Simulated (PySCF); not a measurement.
PySCF input for SiBr3, SMILES Br[Si](Br)Br, multiplicity 2, TDA-PBE/def2-SVPD. Coordinates come from a r2SCAN-D4/def2-SVP optimisation.

```python
import numpy as np
from pyscf import gto, scf, dft, tdscf

mol = gto.M(
    atom='''
    Si    0.00000000    0.00000000    0.63833618
    Br    1.82713601    1.05489747   -0.08511149
    Br   -1.82713601    1.05489747   -0.08511149
    Br   -0.00000000   -2.10979494   -0.08511149
    ''',
    basis='def2-SVPD',
    charge=0,
    spin=1,
    max_memory=1600,
    verbose=4,
)
mf = dft.UKS(mol, xc='pbe').density_fit(auxbasis='def2-universal-jkfit')
mf.grids.level = 3
mf.conv_tol = 1e-9
mf.max_cycle = 100
mf.kernel()
fine, coarse = mf.grids, dft.Grids(mol).set(level=1).build(with_non0tab=True)
for _ in range(3):  # follow internal instabilities
    mf.grids = coarse
    mo, _, stable, _ = mf.stability(return_status=True, nroots=4)
    mf.grids = fine
    if stable:
        break
    mf.kernel(mf.make_rdm1(mo, mf.mo_occ))
mf.grids = dft.Grids(mol).set(level=1).build(with_non0tab=True)  # coarser grid for the response kernel
td = tdscf.TDA(mf)
td.nstates = 10
td.conv_tol = 1e-4
td.positive_eig_threshold = 1e-6
td.kernel(x0=td.get_init_guess(mf, 15))
td.analyze()
```

Output:

```
PySCF version 2.14.0

[INPUT] verbose = 4
[INPUT] num. atoms = 4
[INPUT] num. electrons = 119
[INPUT] charge = 0
[INPUT] spin (= nelec alpha-beta = 2S) = 1
[INPUT] symmetry False subgroup None
[INPUT] Mole.unit = angstrom
[INPUT] Symbol           X                Y                Z      unit          X                Y                Z       unit  Magmom
[INPUT]  1 Si     0.000000000000   0.000000000000   0.638336180000 AA    0.000000000000   0.000000000000   1.206280555601 Bohr   0.0
[INPUT]  2 Br     1.827136010000   1.054897470000  -0.085111490000 AA    3.452786651231   1.993467307797  -0.160837406154 Bohr   0.0
[INPUT]  3 Br    -1.827136010000   1.054897470000  -0.085111490000 AA   -3.452786651231   1.993467307797  -0.160837406154 Bohr   0.0
[INPUT]  4 Br     0.000000000000  -2.109794940000  -0.085111490000 AA    0.000000000000  -3.986934615593  -0.160837406154 Bohr   0.0

nuclear repulsion = 880.948659591178
number of shells = 55
number of NR pGTOs = 291
number of NR cGTOs = 147
basis = def2-SVPD
ecp = {}


[settings echo left out]
init E= -8006.90445633199
  alpha nocc = 60  HOMO = -0.189712691900817  LUMO = -0.0721027496354747
  beta  nocc = 59  HOMO = -0.296573033256663  LUMO = -0.189712691900816

WARN: HOMO -0.189712691900817 >= LUMO -0.189712691900816

cycle= 1 E= -8009.71372543259  delta_E= -2.81  |g|= 0.259  |ddm|= 1.98
  alpha nocc = 60  HOMO = -0.239447794786505  LUMO = -0.0953879383578449
  beta  nocc = 59  HOMO = -0.262962350236964  LUMO = -0.202538354769215
  HOMO = -0.239447794787  LUMO = -0.202538354769  gap/eV = 1.00436
cycle= 2 E= -8009.64747482712  delta_E= 0.0663  |g|= 0.37  |ddm|= 0.908
  alpha nocc = 60  HOMO = -0.204595514064756  LUMO = -0.0655962871747846
  beta  nocc = 59  HOMO = -0.270587396229054  LUMO = -0.163293785961901
  HOMO = -0.204595514065  LUMO = -0.163293785962  gap/eV = 1.12388
cycle= 3 E= -8009.73100396365  delta_E= -0.0835  |g|= 0.144  |ddm|= 0.683
  alpha nocc = 60  HOMO = -0.215232865034702  LUMO = -0.0737527391963213
  beta  nocc = 59  HOMO = -0.271490769943907  LUMO = -0.172041950697334
  HOMO = -0.215232865035  LUMO = -0.172041950697  gap/eV = 1.17528
cycle= 4 E= -8009.74177359431  delta_E= -0.0108  |g|= 0.00429  |ddm|= 0.164
  alpha nocc = 60  HOMO = -0.21713864490597  LUMO = -0.0736052111511771
  beta  nocc = 59  HOMO = -0.271738621121848  LUMO = -0.171554604788873
  HOMO = -0.217138644906  LUMO = -0.171554604789  gap/eV = 1.24040
cycle= 5 E= -8009.74178793215  delta_E= -1.43e-05  |g|= 0.00218  |ddm|= 0.0221
  alpha nocc = 60  HOMO = -0.216887247096635  LUMO = -0.0737469085612896
  beta  nocc = 59  HOMO = -0.271802352396995  LUMO = -0.171014822082673
  HOMO = -0.216887247097  LUMO = -0.171014822083  gap/eV = 1.24825
cycle= 6 E= -8009.74179150319  delta_E= -3.57e-06  |g|= 0.00108  |ddm|= 0.00529
  alpha nocc = 60  HOMO = -0.216855491511327  LUMO = -0.0736005252785854
  beta  nocc = 59  HOMO = -0.271691360712033  LUMO = -0.17083490195845
  HOMO = -0.216855491511  LUMO = -0.170834901958  gap/eV = 1.25228
cycle= 7 E= -8009.74179229905  delta_E= -7.96e-07  |g|= 0.000207  |ddm|= 0.00145
  alpha nocc = 60  HOMO = -0.216923370494845  LUMO = -0.0736149271587947
  beta  nocc = 59  HOMO = -0.271707360566333  LUMO = -0.170858380827663
  HOMO = -0.216923370495  LUMO = -0.170858380828  gap/eV = 1.25349
cycle= 8 E= -8009.74179233576  delta_E= -3.67e-08  |g|= 2.59e-05  |ddm|= 0.000584
  alpha nocc = 60  HOMO = -0.216924292032106  LUMO = -0.0736155676349814
  beta  nocc = 59  HOMO = -0.271705009170955  LUMO = -0.170856562334703
  HOMO = -0.216924292032  LUMO = -0.170856562335  gap/eV = 1.25357
cycle= 9 E= -8009.7417923363  delta_E= -5.46e-10  |g|= 8.1e-06  |ddm|= 6.15e-05
  alpha nocc = 60  HOMO = -0.216925746450918  LUMO = -0.0736164470228537
  beta  nocc = 59  HOMO = -0.271707006824613  LUMO = -0.170857968953388
  HOMO = -0.216925746451  LUMO = -0.170857968953  gap/eV = 1.25357
Extra cycle  E= -8009.74179233631  delta_E= -9.09e-12  |g|= 9.01e-06  |ddm|= 2.37e-05
converged SCF energy = -8009.74179233631  <S^2> = 0.75227223  2S+1 = 2.0022709
tot grids = 28408
uhf_internal: lowest eigs of H = [0.718806   0.72041979 0.72979458 0.73101353]
<class 'pyscf.df.df_jk.DFUKS'> wavefunction is stable in the internal stability analysis
tot grids = 28408
Overwritten attributes  positive_eig_threshold  of <class 'pyscf.tdscf.uks.TDA'>


******** <class 'pyscf.tdscf.uks.TDA'> for <class 'pyscf.df.df_jk.DFUKS'> ********
nstates = 10
deg_eia_thresh = 1.000e-03
wfnsym = None
conv_tol = 0.0001
eigh lindep = 1e-12
eigh level_shift = 0
eigh max_cycle = 100


Excitation energies (eV)
[2.75114515 3.09717869 3.09718571 3.57930216 3.57931412 3.73513987
 4.22371331 4.70499849 4.70500294 5.21505738]

** Excitation energies and oscillator strengths **
Excited State   1:      2.75115 eV    450.66 nm  f=0.0000
      59b ->   60b      0.99919
Excited State   2:      3.09718 eV    400.31 nm  f=0.0021
      56b ->   60b     -0.10054
      58b ->   60b      0.99240
Excited State   3:      3.09719 eV    400.31 nm  f=0.0021
      55b ->   60b      0.10052
      57b ->   60b      0.99240
Excited State   4:      3.57930 eV    346.39 nm  f=0.0120
      60a ->   62a      0.11563
      56b ->   60b     -0.98188
Excited State   5:      3.57931 eV    346.39 nm  f=0.0120
      60a ->   63a     -0.11563
      55b ->   60b      0.98188
Excited State   6:      3.73514 eV    331.94 nm  f=0.0025
      60a ->   61a     -0.94916
      54b ->   60b     -0.31069
Excited State   7:      4.22371 eV    293.54 nm  f=0.0200
      60a ->   61a      0.30613
      54b ->   60b     -0.93621
Excited State   8:      4.70500 eV    263.52 nm  f=0.0546
      60a ->   62a      0.97449
Excited State   9:      4.70500 eV    263.52 nm  f=0.0546
      60a ->   63a     -0.97449
Excited State  10:      5.21506 eV    237.74 nm  f=0.0000
      59a ->   61a     -0.82390
      59b ->   61b      0.56208

** Transition electric dipole moments (AU) **
state          X           Y           Z        Dip. S.      Osc.
  1         0.0000     -0.0000     -0.0000      0.0000      0.0000
  2        -0.0000      0.1670      0.0000      0.0279      0.0021
  3        -0.1670     -0.0000     -0.0000      0.0279      0.0021
  4        -0.0000     -0.3701     -0.0000      0.1370      0.0120
  5         0.3701     -0.0000      0.0000      0.1370      0.0120
  6         0.0000     -0.0000      0.1648      0.0272      0.0025
  7         0.0000      0.0000     -0.4395      0.1931      0.0200
  8        -0.0000      0.6885      0.0000      0.4740      0.0546
  9        -0.6885     -0.0000     -0.0000      0.4740      0.0546
 10        -0.0000      0.0000      0.0000      0.0000      0.0000

** Transition velocity dipole moments (imaginary part, AU) **
state          X           Y           Z        Dip. S.      Osc.
  1         0.0000     -0.0000      0.0000      0.0000      0.0000
  2         0.0000     -0.0216     -0.0000      0.0005      0.0027
  3         0.0216      0.0000      0.0000      0.0005      0.0027
  4        -0.0000     -0.0052     -0.0000      0.0000      0.0001
  5         0.0052     -0.0000     -0.0000      0.0000      0.0001
  6         0.0000     -0.0000      0.0293      0.0009      0.0042
  7        -0.0000      0.0000     -0.0098      0.0001      0.0004
  8        -0.0000      0.0544     -0.0000      0.0030      0.0114
  9        -0.0544     -0.0000     -0.0000      0.0030      0.0114
 10        -0.0000      0.0000     -0.0000      0.0000      0.0000

** Transition magnetic dipole moments (imaginary part, AU) **
state          X           Y           Z
  1        -0.0000     -0.0000      0.1444
  2        -0.2721     -0.0000     -0.0000
  3         0.0000     -0.2721     -0.0000
  4        -0.2398      0.0000     -0.0000
  5        -0.0000     -0.2398      0.0000
  6        -0.0000     -0.0000     -0.0000
  7         0.0000     -0.0000      0.0000
  8         1.0370      0.0000     -0.0000
  9        -0.0000      1.0371     -0.0000
 10        -0.0000      0.0000     -0.0877
```

The run converged.
